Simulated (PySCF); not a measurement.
SMILES [SiH2](B)[SiH2]S, GFN2-xTB optimised geometry.

```
11

B      2.05     0.40    -1.58
Si     1.38    -0.50     0.00
Si    -0.96    -0.50     0.00
S     -1.71     1.53     0.00
H      2.18    -0.17    -2.60
H      2.27     1.55    -1.59
H      1.78     0.07     1.31
H      1.71    -1.93     0.15
H     -1.62    -1.14     1.14
H     -1.61    -1.01    -1.21
H     -1.09     1.93     1.10
```

Density from PySCF with PBE/def2-TZVP at that geometry.

Minimum of the electron density along straight lines between bonded atoms, close to the bond critical point (lines longer than 1.1 times the sum of covalent radii, or with two minima, are not listed):

```json
[
 {"bond": "B1–Si2", "length / Å": "1.942", "ρ at the minimum / e bohr⁻³": "0.118", "∇²ρ there / e bohr⁻⁵": "-0.02", "position (fraction from the first atom)": "0.61"},
 {"bond": "Si2–Si3", "length / Å": "2.339", "ρ at the minimum / e bohr⁻³": "0.088", "∇²ρ there / e bohr⁻⁵": "-0.15", "position (fraction from the first atom)": "0.45"},
 {"bond": "Si3–S4", "length / Å": "2.166", "ρ at the minimum / e bohr⁻³": "0.093", "∇²ρ there / e bohr⁻⁵": "0.07", "position (fraction from the first atom)": "0.36"},
 {"bond": "B1–H5", "length / Å": "1.171", "ρ at the minimum / e bohr⁻³": "0.192", "∇²ρ there / e bohr⁻⁵": "-0.40", "position (fraction from the first atom)": "0.45"},
 {"bond": "B1–H6", "length / Å": "1.170", "ρ at the minimum / e bohr⁻³": "0.193", "∇²ρ there / e bohr⁻⁵": "-0.40", "position (fraction from the first atom)": "0.45"},
 {"bond": "Si2–H7", "length / Å": "1.478", "ρ at the minimum / e bohr⁻³": "0.118", "∇²ρ there / e bohr⁻⁵": "0.17", "position (fraction from the first atom)": "0.50"},
 {"bond": "Si2–H8", "length / Å": "1.474", "ρ at the minimum / e bohr⁻³": "0.119", "∇²ρ there / e bohr⁻⁵": "0.17", "position (fraction from the first atom)": "0.50"},
 {"bond": "Si3–H9", "length / Å": "1.464", "ρ at the minimum / e bohr⁻³": "0.124", "∇²ρ there / e bohr⁻⁵": "0.17", "position (fraction from the first atom)": "0.50"},
 {"bond": "Si3–H10", "length / Å": "1.459", "ρ at the minimum / e bohr⁻³": "0.125", "∇²ρ there / e bohr⁻⁵": "0.18", "position (fraction from the first atom)": "0.50"},
 {"bond": "S4–H11", "length / Å": "1.324", "ρ at the minimum / e bohr⁻³": "0.219", "∇²ρ there / e bohr⁻⁵": "-0.63", "position (fraction from the first atom)": "0.63"}
]
```
